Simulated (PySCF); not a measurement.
Ga(F)2(Me)(OH2) (CH₅F₂GaO), SMILES O.[CH3][Ga]([F])[F] (of its parts, which are bonded in the computed structure), neutral, multiplicity 1.

The structure is a stationary point at B3LYP-D3(BJ)/def2-SVP. The structure was generated by enumeration; whether it is a known compound was not checked.

All values below come from TDA-PBE/def2-SVPD (PySCF).

Vertical excitations. Isolated molecule, no solvent. State labels are in the subgroup Cs.

```csv
state,symmetry,energy (eV),λ (nm),f,main pairs
S1,A',6.46,192,0.127,HOMO→LUMO 95 %
S2,A",6.91,179,0.014,HOMO−1→LUMO 98 %
S3,A",7.13,174,0.001,HOMO−3→LUMO 98 %
S4,A',7.16,173,0.067,HOMO−2→LUMO 90 %
S5,A',7.46,166,0.077,"HOMO→LUMO+1 70 %, HOMO−4→LUMO 18 %"
S6,A',7.64,162,0.036,"HOMO−4→LUMO 80 %, HOMO→LUMO+1 13 %"
S7,A",7.89,157,0.003,HOMO−1→LUMO+1 96 %
S8,A",8.02,155,0.023,HOMO−5→LUMO 88 %
S9,A',8.12,153,0.011,"HOMO−2→LUMO+1 69 %, HOMO→LUMO+2 25 %"
S10,A',8.17,152,0.005,"HOMO→LUMO+2 72 %, HOMO−2→LUMO+1 23 %"
T1,A',6.06,205,0,HOMO→LUMO 98 %
T2,A",6.77,183,0,HOMO−1→LUMO 100 %
T3,A',6.88,180,0,HOMO−2→LUMO 97 %
T4,A",6.98,178,0,HOMO−3→LUMO 100 %
```
Triplets are in the Tamm–Dancoff approximation.
